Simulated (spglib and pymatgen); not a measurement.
Space group Fm-3m (No. 225); a = 7.304 Å, b = 7.304 Å, c = 7.304 Å, α = 90.00°, β = 90.00°, γ = 90.00°

```json
[
 {"atom": "Ce", "site": "4a", "symmetry": "m-3m", "x": "0.0000", "y": "0.0000", "z": "0.0000"},
 {"atom": "Cd", "site": "4b", "symmetry": "m-3m", "x": "0.5000", "y": "0.5000", "z": "0.5000"},
 {"atom": "Cd", "site": "8c", "symmetry": "-43m", "x": "0.2500", "y": "0.2500", "z": "0.2500"}
]
```

### Question
Do the factor-group analysis of the Γ-point phonons.

### Answer
Point group m-3m, 4 atoms in the primitive cell, 12 modes. Γ = T2g + 3T1u. Acoustic: T1u. IR active: 2T1u. Raman active: T2g. Silent: none. (Labels as in phonopy's character tables, standard setting.)

### Question
Can this crystal be polar, piezoelectric or chiral, and how many independent tensor components has it?

### Answer
| Item | Result |
|---|---|
| Point group | m-3m |
| Centre of inversion | yes |
| Chiral (Sohncke) group | no |
| Spontaneous polarisation | forbidden |
| Dielectric tensor | 1 independent; non-zero ε11, ε22, ε33 |
| Piezoelectric tensor | all zero |
| Elastic tensor | 3 independent; non-zero C11, C12, C13, C22, C23, C33, C44, C55, C66 |

(Cartesian frame: a along x, b in the xy plane; Voigt indices.)

Structure: Materials Project mp-2863, relaxed with DFT. (spglib and pymatgen; tolerance 0.01 Å.)
